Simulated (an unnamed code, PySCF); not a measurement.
Isomers of C3H6OSi: 1 is [SiH2]1CC=CO1, 2 is O(C=C=C)[SiH3]; one conformer of each (the lowest of an xTB search), B3LYP-D3(BJ)/def2-TZVP minima.
Isomer 1 (charge 0, multiplicity 1):
```xyz
11

C      1.046    -0.660    -0.077
C      1.313     0.619    -0.335
O      0.289     1.539    -0.305
Si    -1.152     0.747     0.081
C     -0.403    -0.983     0.234
H      1.818    -1.416    -0.089
H      2.279     1.040    -0.576
H     -1.714     1.309     1.328
H     -2.130     0.923    -1.015
H     -0.522    -1.417     1.230
H     -0.825    -1.699    -0.476
```
Isomer 2 (charge 0, multiplicity 1):
```xyz
11

C      2.011     0.500     0.617
C      1.155     0.290    -0.341
C      0.304     0.080    -1.309
O     -1.017    -0.251    -1.156
Si    -1.778    -0.445     0.313
H      2.162     1.489     1.040
H      2.611    -0.304     1.033
H      0.595     0.157    -2.350
H     -3.169    -0.792    -0.034
H     -1.729     0.809     1.097
H     -1.144    -1.534     1.090
```

No zero-point or thermal terms.

Frozen-core correlation.

The values were computed with the unnamed code (Gaussian basis) for Hartree–Fock, density functionals and correlated methods; PySCF for the dispersion terms.

Question: Estimate the electronic energy of isomer 2 less that of isomer 1 that r2SCAN-D4/def2-TZVPP returns for this input.

Answer: 38.8 kcal/mol

The unnamed code is a quantum-chemistry and plane-wave program.
